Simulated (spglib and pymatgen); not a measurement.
Ba(PRh)₂ in I4/mmm

Space group I4/mmm (No. 139); a = b = 3.950 Å, c = 12.791 Å, α = β = γ = 90.00°

```tsv
atom	site	symmetry	x	y	z
Ba	2a	4/mmm	0.0000	0.0000	0.0000
P	4e	4mm	0.0000	0.0000	0.3491
Rh	4d	-4m2	0.0000	0.5000	0.2500
```

The cell is strained by +2 % along [010]; perpendicular directions and fractional coordinates are kept.

Q: Give the symmetry of the changed crystal and its independent sites.

A: Orthorhombic, point group mmm (order 8, from 16), Pearson symbol oI10. (No energy is implied.) Sites in one of the equivalent settings:

Space group Immm (No. 71); a = 3.9501 Å, b = 4.0291 Å, c = 12.7909 Å, α = 90.00°, β = 90.00°, γ = 90.00°

| atom | site | symmetry | x | y | z |
|---|---|---|---|---|---|
| Ba | 2a | mmm | 0.0000 | 0.0000 | 0.0000 |
| P | 4i | mm2 | 0.0000 | 0.0000 | 0.3491 |
| Rh | 4j | mm2 | 0.0000 | 0.5000 | 0.2500 |

Coordinates from mp-8583 of the Materials Project (computed, not measured). Worked out with spglib and pymatgen to 0.01 Å.
